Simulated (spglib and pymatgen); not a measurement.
Film: CaTlBr3, Cmcm (No. 63), a = 4.2600 Å, b = 14.1862 Å, c = 10.8756 Å, α = β = γ = 90.00°.

Substrate: Pt, Fm-3m (No. 225), a = b = c = 3.9432 Å, α = β = γ = 90.00°; face (110).

**Question.** Find a small coincidence cell for low-index faces of CaTlBr3 on Pt (110), and its misfit.

**Answer.** One answer among several that fit: lattice matching after Zur and McGill, cells up to 250 Å², about 3 % in length and 1 % in angle, strain as put on the film; geometry alone, chemistry at the interface ignored.

```csv
film face,film meshes,substrate meshes,area (Å²),side 1 (Å),side 2 (Å),angle (°),strain 1 (%),strain 2 (%)
(100),none,–,–,–,–,–,–,–
(010),5,21,230.9,11.83,19.91,78.6,+1.3,-1.5
(001),7,19,208.9,14.49,16.02,64.2,+2.1,-3.0
(110),none,–,–,–,–,–,–,–
```

Pt: The structure is the DFT-relaxed one (GGA, GGA+U or r2SCAN) of Materials Project entry mp-126.

Structure: Materials Project mp-1205521, relaxed with DFT. (spglib and pymatgen; tolerance 0.01 Å.)
